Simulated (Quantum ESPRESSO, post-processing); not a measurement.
# Complex bands of KMgI3 (cubic perovskite type) under compression and tension, part 4 of 4

Wanted: energy, gap and decay constants of KMgI3 (cubic perovskite type) over a range of lattice constants.

Quantum ESPRESSO 7.5; plane-wave DFT, PBE, GBRV ultrasoft pseudopotentials.

So far. Step 6 (SCF with pw.x, a = 5.755 Å): The run needed 9 iterations to bring the estimated error under 1e-09 Ry.

The structure was built from a prototype and need not be the compound's stable phase.

### Step 9. Complex band structure, a = 5.928 Å

Level of this step: complex band structure by pwcond; plane-wave DFT, PBE, GBRV ultrasoft pseudopotentials (Quantum ESPRESSO).

Input file a3.cbs.in:

```
&inputcond
  outdir = './out'
  prefixl = 'a3.scf'
  band_file = 'a3.cbs'
  ikind = 0
  ewind = 4.0
  epsproj = 1e-05
  nz1 = 7
  energy0 = 5.0
  denergy = -0.2
/
3
  0.00000000 0.00000000 1.00000000
  0.50000000 0.00000000 1.00000000
  0.50000000 0.50000000 1.00000000
31
```

Launch:

```sh
$ OMP_NUM_THREADS=1 mpirun -n 4 pwcond.x -in a3.cbs.in > a3.cbs.out
```

What it wrote:

```text
[banner, memory and clock lines left out]
Program PWCOND v.7.5 starts
[citation notice left out]

[...]
./out/a3.scf.save/

     IMPORTANT: XC functional enforced from input :
     Exchange-correlation= PBE
                           (   1   4   3   4   0   0   0)
     Any further DFT definition will be discarded
     Please, verify this is what you really want

     Check: negative core charge=   -0.000003
     Reading collected, re-writing distributed wavefunctions

===== INPUT FILE containing the left lead =====

     GEOMETRY:

[...]
0.1226059   0.0000000  -0.8000000
   0.1226059   0.0000000  -0.8000000
 Left moving states:
   k1(2pi/a)   k2(2pi/a)   E-Ef (eV)
  -0.1226059   0.0000000  -0.8000000
  -0.1226059   0.0000000  -0.8000000

---  E-Ef =   -1.0000000  k =    0.5000000   0.5000000
---  ie =         31  ik =          3
 Nchannels of the left tip =            3
 Right moving states:
   k1(2pi/a)   k2(2pi/a)   E-Ef (eV)
   0.0618064   0.0000000  -1.0000000
   0.0618064   0.0000000  -1.0000000
   0.4332758   0.0000000  -1.0000000
 Left moving states:
   k1(2pi/a)   k2(2pi/a)   E-Ef (eV)
  -0.0618064   0.0000000  -1.0000000
  -0.0618064   0.0000000  -1.0000000
  -0.4332758   0.0000000  -1.0000000

[...]
```

The job ended after 8.4 min (4 MPI ranks of Arm Neoverse V2, shared host; peak memory 0.5 GiB).

Numbers from this step:

| Item | Value |
| --- | --- |
| peak of the smallest κ at the zone centre | 0.152 Å⁻¹ |
| energy of the peak at the zone centre | 0.2 eV |
| peak of the smallest κ at (1/2, 0) | 0.436 Å⁻¹ |
| peak of the smallest κ at (1/2, 1/2) | 0.334 Å⁻¹ |

K across = (0, 0) in the cell's reciprocal vectors; values within 0.0025 1/Å of each other count once, columns are sorted by size at each energy, a dash where no further value was kept. Im kz of the slowest decaying states against energy, zero at the highest filled level of the SCF mesh:

```
energy (eV)  decay 1 (Å⁻¹)  decay 2 (Å⁻¹)  decay 3 (Å⁻¹)
      -1.00          0.138          0.496          0.851
      -0.80          0.488          0.714           1.01
      -0.40          0.065          0.148          0.338
      -0.20          0.119          0.251          0.387
       0.00          0.142          0.303          0.418
       0.20          0.152          0.337           0.44
       0.40          0.152          0.363          0.429
       0.80          0.119          0.397          0.406
       1.00          0.077          0.393          0.408
       1.20          0.381          0.416          0.478
       1.60          0.352          0.424          0.475
       1.80          0.336          0.425          0.471
       2.20          0.298          0.422          0.458
       2.40          0.275          0.418          0.449
       2.80          0.216          0.405          0.428
       3.00          0.175          0.396          0.415
       3.20          0.114          0.385            0.4
       3.60          0.093          0.358          0.366
       3.80          0.106          0.341          0.346
       4.20          0.113          0.297           0.43
       4.40          0.108          0.267          0.273
       4.80          0.062          0.185          0.203
       5.00           0.06           0.12           0.15
```

### Step 10. Ground state, a = 6.101 Å

Input file a4.scf.in:

```
&control
  prefix = 'a4.scf'
  outdir = './out'
  pseudo_dir = './pseudo'
  calculation = 'scf'
  tprnfor = .true.
/
&system
  ibrav = 0
  nat = 5
  ntyp = 3
  ecutwfc = 40
  ecutrho = 200
  occupations = 'fixed'
  nbnd = 24
/
&electrons
  conv_thr = 1e-09
  mixing_beta = 0.6
  electron_maxstep = 120
/
ATOMIC_SPECIES
  K   39.0983  k_pbe_v1.4.uspp.F.UPF
  I   126.9045  i_pbe_v1.uspp.F.UPF
  Mg  24.3050  mg_pbe_v1.4.uspp.F.UPF
CELL_PARAMETERS angstrom
  6.10100000000000 0.00000000000000 0.00000000000000
  0.00000000000000 6.10100000000000 0.00000000000000
  0.00000000000000 0.00000000000000 6.10100000000000
ATOMIC_POSITIONS crystal
  K   0.000000000000 0.000000000000 0.000000000000
  I   0.500000000000 0.500000000000 0.000000000000
  Mg  0.500000000000 0.500000000000 0.500000000000
  I   0.500000000000 0.000000000000 0.500000000000
  I   0.000000000000 0.500000000000 0.500000000000
K_POINTS automatic
  6 6 6 0 0 0
```

Launch:

```sh
$ OMP_NUM_THREADS=1 mpirun -n 4 pw.x -nk 4 -in a4.scf.in > a4.scf.out
```

What it wrote:

```text
[banner, memory and clock lines left out]
Program PWSCF v.7.5 starts
[...]
Message from routine setup:
[...]
number of electrons       =        40.00
     number of Kohn-Sham states=           24
     kinetic-energy cutoff     =      40.0000  Ry
     charge density cutoff     =     200.0000  Ry
[...]
number of k points=    20
[...]
Dense  grid:    72935 G-vectors     FFT dimensions: (  54,  54,  54)
[...]
Starting wfcs are   25 randomized atomic wfcs
[...]
estimated scf accuracy    <       0.24923474 Ry
[...]
estimated scf accuracy    <       0.01122102 Ry
[...]
estimated scf accuracy    <       0.00121097 Ry
[...]
estimated scf accuracy    <       0.00003245 Ry
[...]
estimated scf accuracy    <       0.00000465 Ry
[...]
estimated scf accuracy    <       0.00000135 Ry
[...]
estimated scf accuracy    <       0.00000005 Ry
[...]
estimated scf accuracy    <          7.7E-09 Ry
[...]
highest occupied, lowest unoccupied level (ev):     1.5382    2.4932
!    total energy              =    -379.67205804 Ry
     estimated scf accuracy    <          3.5E-10 Ry
[...]
one-electron contribution =    -167.72371989 Ry
     hartree contribution      =      89.84518118 Ry
     xc contribution           =    -171.10573605 Ry
     ewald contribution        =    -130.68778327 Ry
     convergence has been achieved in   9 iterations
[...]
Total force =     0.000000     Total SCF correction =     0.000000
[...]
```

Wall time 23 s (4 MPI ranks); peak memory 0.46 GiB.

Numbers from this step:

| Quantity | Value |
| --- | --- |
| free energy | -5165.7015 eV |
| valence top, on the run's zero | 1.538 eV |
| conduction bottom, on the run's zero | 2.493 eV |
| gap by band count | 0.9550 eV |

### Step 11. Complex bands with pwcond.x, a = 6.101 Å

a4.cbs.in, as its differences from the input of step 9:

```diff
@@ -2,4 +2,4 @@
   outdir = './out'
-  prefixl = 'a3.scf'
-  band_file = 'a3.cbs'
+  prefixl = 'a4.scf'
+  band_file = 'a4.cbs'
   ikind = 0
```

Launch:

```sh
$ OMP_NUM_THREADS=1 mpirun -n 4 pwcond.x -in a4.cbs.in > a4.cbs.out
```

What it wrote:

```text
[banner, memory and clock lines left out]
Program PWCOND v.7.5 starts
[citation notice left out]

[...]
./out/a4.scf.save/

     IMPORTANT: XC functional enforced from input :
     Exchange-correlation= PBE
                           (   1   4   3   4   0   0   0)
     Any further DFT definition will be discarded
     Please, verify this is what you really want

     Check: negative core charge=   -0.000003
     Reading collected, re-writing distributed wavefunctions

===== INPUT FILE containing the left lead =====

     GEOMETRY:

[...]
---  ie =         30  ik =          3
 Nchannels of the left tip =            2
 Right moving states:
   k1(2pi/a)   k2(2pi/a)   E-Ef (eV)
   0.0782553   0.0000000  -0.8000000
   0.0782553   0.0000000  -0.8000000
 Left moving states:
   k1(2pi/a)   k2(2pi/a)   E-Ef (eV)
  -0.0782554   0.0000000  -0.8000000
  -0.0782554   0.0000000  -0.8000000

---  E-Ef =   -1.0000000  k =    0.5000000   0.5000000
---  ie =         31  ik =          3
 Nchannels of the left tip =            1
 Right moving states:
   k1(2pi/a)   k2(2pi/a)   E-Ef (eV)
   0.3884921   0.0000000  -1.0000000
 Left moving states:
   k1(2pi/a)   k2(2pi/a)   E-Ef (eV)
  -0.3884921   0.0000000  -1.0000000

[...]
```

Wall time 11 min (4 MPI ranks); peak memory 0.56 GiB; 43 min of CPU time.

Read from the output:

| Item | Value |
| --- | --- |
| peak of the smallest κ at the zone centre | 0.14 Å⁻¹ |
| peak of the smallest κ at (1/2, 0) | 0.432 Å⁻¹ |
| peak of the smallest κ at (1/2, 1/2) | 0.347 Å⁻¹ |

K across = (0, 0) in the cell's reciprocal vectors; values within 0.0025 1/Å of each other count once, columns are sorted by size at each energy, a dash where no further value was kept. Table of Im kz of the slowest decaying states by energy, zero at the highest filled level of the SCF mesh:

```
energy (eV)  decay 1 (Å⁻¹)  decay 2 (Å⁻¹)  decay 3 (Å⁻¹)
      -1.00          0.066          0.323          0.483
      -0.80           0.48          0.851           1.03
      -0.60          0.157          0.173          0.475
      -0.40          0.035          0.089          0.317
      -0.20          0.108          0.246          0.384
       0.00          0.132          0.307          0.423
       0.20           0.14          0.346          0.447
       0.40          0.135          0.375          0.439
       0.60          0.119          0.397          0.429
       0.80          0.084          0.413          0.419
       1.00          0.408          0.426          0.493
       1.20          0.396          0.435          0.496
       1.40          0.383          0.442          0.496
       1.60          0.368          0.446          0.494
       1.80          0.352          0.448           0.49
       2.00          0.333          0.448          0.485
       2.20          0.313          0.446          0.478
       2.40          0.288          0.443           0.47
       2.60           0.26          0.438           0.46
       2.80          0.225          0.431          0.449
       3.00          0.045          0.181          0.422
       3.20          0.088          0.115          0.412
       3.40           0.11          0.401          0.407
       3.60          0.122          0.387          0.564
       3.80          0.129           0.37          0.532
       4.00          0.132          0.348          0.353
       4.20           0.13          0.323          0.332
       4.40          0.123          0.295          0.308
       4.60          0.111          0.262           0.28
       4.80          0.041          0.091          0.222
       5.00           0.04          0.088           0.17
```

### Step 12. The series side by side

Energy, gap and decay by lattice constant:

```
a (Å)  energy over the lowest (eV a cell)  gap on the mesh (eV)  slowest κ at mid-gap (1/Å)      at k across  peak of κ at the zone centre (1/Å)
5.410                               0.799                  1.39                       0.185  the zone centre                               0.193
5.583                               0.256                  1.37                       0.171  the zone centre                               0.180
5.755                               0.017                  1.26                       0.157  the zone centre                               0.166
5.928                               0.000                  1.12                       0.143  the zone centre                               0.152
6.101                               0.147                  0.96                       0.129  the zone centre                               0.140
```

### Step 13. A check by hand

Through 10 Å of barrier T ∝ exp(−2κd) is exp(−20 × 0.185) = 0.025 at a = 5.410 Å and exp(−20 × 0.129) = 0.076 at 6.101 Å, interfaces aside.

### Step 14. Results

| Item | Value |
| --- | --- |
| lattice constant of least energy | 5.855 Å |
| at a = 5.410 Å: gap, slowest decay at mid-gap | 1.39 eV, 0.185 1/Å |
| at a = 5.583 Å: gap, slowest decay at mid-gap | 1.37 eV, 0.171 1/Å |
| at a = 5.755 Å: gap, slowest decay at mid-gap | 1.26 eV, 0.157 1/Å |
| at a = 5.928 Å: gap, slowest decay at mid-gap | 1.12 eV, 0.143 1/Å |
| at a = 6.101 Å: gap, slowest decay at mid-gap | 0.96 eV, 0.129 1/Å |

**Reading.** At a = 5.928 Å, the point nearest the energy minimum, the gap is 1.12 eV and the slowest state decays with κ = 0.143 1/Å at mid-gap (PBE, GBRV ultrasoft). A third-order Birch-Murnaghan fit puts the least energy at a = 5.855 Å. As the lattice grows from 5.41 to 6.10 Å the gap falls (1.39 to 0.96 eV) and the slowest decay at mid-gap falls (0.185 to 0.129 1/Å). Of the three points across the current, the slowest decay belongs to the zone centre throughout. In a two-band model κ at mid-gap is 0.5123 √(m* E_g/4) with m* in electron masses; the values here ask for m* of 0.26 to 0.37, while κ/E_g runs from 0.125 to 0.135 1/(Å eV). κ at mid-gap is interpolated between grid points. Where the gap is indirect this mass is a fitting number, not a band mass. The cubic structure is imposed; its stability was not tested, and many such compounds tilt or take other structures. Only three points across the current were solved, and the gap is that of the SCF mesh. A semilocal gap is too small, and so are decay constants deep inside it. Spin-orbit coupling is left out; depending on the atoms that carry the levels of interest, it can split and shift them by tens to hundreds of meV.

[Logs are printed without paths, hosts, clocks, repeated set-up lines and the standing remarks that a program may print on its own settings, such as how far it seeks lower states.]

[Hosts, paths, dates, database ids (printed as entryN), source tags and the programs' standing remarks are cut or masked in the printed files.]

[Maps of the electrostatic potential energy from the unnamed code leave out the sawtooth potential of an applied field or a dipole correction, so their vacuum need not be flat; planar profiles and work functions include it.]
